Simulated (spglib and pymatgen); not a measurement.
Simulated powder pattern, Co Kα, λ = 1.79026 Å (kinematic, ideal powder, no thermal factors, no anomalous dispersion; the 14 strongest lines at most, above 1 %, up to 2θ = 90°):

| 2θ (°) | I/Imax (%) |
|---|---|
| 20.26 | 31 |
| 21.11 | 26 |
| 29.74 | 52 |
| 30.00 | 75 |
| 32.49 | 82 |
| 33.87 | 100 |
| 33.99 | 87 |
| 34.56 | 93 |
| 52.94 | 68 |
| 53.42 | 35 |
| 58.39 | 39 |
| 58.93 | 35 |
| 59.75 | 39 |
| 63.07 | 30 |

Which structure gives this pattern?
A. Li6Br3N, P2₁/c (No. 14), a = 6.1895 Å, b = 6.3138 Å, c = 10.8452 Å, α = γ = 90.00°, β = 124.44°
B. InGaBr4, P2/c (No. 13), a = 8.9397 Å, b = 7.5067 Å, c = 13.1739 Å, α = γ = 90.00°, β = 105.86°
C. LiFeBr4, P2₁/c (No. 14), a = 7.4710 Å, b = 6.9056 Å, c = 13.5840 Å, α = γ = 90.00°, β = 92.83°
D. LiGaBr4, P2₁/c (No. 14), a = 7.4486 Å, b = 6.9761 Å, c = 13.7108 Å, α = γ = 90.00°, β = 92.95°

D, LiGaBr4, P2₁/c (No. 14), a = 7.4486 Å, b = 6.9761 Å, c = 13.7108 Å, α = γ = 90.00°, β = 92.95°

Other candidates: InGaBr4, DFT-relaxed, Materials Project mp-541283; LiFeBr4, DFT-relaxed, Materials Project mp-1211043; Li6Br3N, DFT-relaxed, Materials Project mp-569085.

Structure: Materials Project mp-28326, relaxed with DFT. Worked out with spglib and pymatgen to 0.01 Å.
